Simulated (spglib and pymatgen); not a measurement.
Space group C2/m (No. 12); a = 9.3141 Å, b = 3.3190 Å, c = 7.7212 Å, α = 90.00°, β = 120.09°, γ = 90.00°

```tsv
atom	site	symmetry	x	y	z
Ge	4i	m	0.3963	0.0000	0.1044
As	4i	m	0.1442	0.0000	0.5344
W	4i	m	0.1543	0.0000	0.1999
```

### Question
How many optical modes are there at Γ, of which symmetry, and which show in IR and Raman spectra?

### Answer
Point group 2/m, 6 atoms in the primitive cell, 18 modes. Γ = 6Ag + 3Bg + 3Au + 6Bu. Acoustic: Au + 2Bu. IR active: 2Au + 4Bu. Raman active: 6Ag + 3Bg. Silent: none. (Labels as in phonopy's character tables, standard setting.)

Structure: Materials Project mp-1224396, relaxed with DFT. (spglib and pymatgen; tolerance 0.01 Å.)
